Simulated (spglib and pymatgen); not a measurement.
Space group R-3c, hexagonal axes (No. 167); a = b = 4.7028 Å, c = 14.9896 Å, α = β = 90.00°, γ = 120.00°

```tsv
atom	site	symmetry	x	y	z
Ti	6b	-3.	0.0000	0.0000	0.0000
B	6a	32	0.0000	0.0000	0.2500
O	18e	.2	0.2953	0.2953	0.7500
```

Problem. How many optical modes are there at Γ, of which symmetry, and which show in IR and Raman spectra?

Solution. Point group -3m, 10 atoms in the primitive cell, 30 modes. Γ = A1g + 3A2g + 4Eg + 2A1u + 4A2u + 6Eu. Acoustic: A2u + Eu. IR active: 3A2u + 5Eu. Raman active: A1g + 4Eg. Silent: 3A2g + 2A1u. (Labels as in phonopy's character tables, standard setting.)…

Structure: Materials Project mp-9716, relaxed with DFT. Worked out with spglib and pymatgen to 0.01 Å.
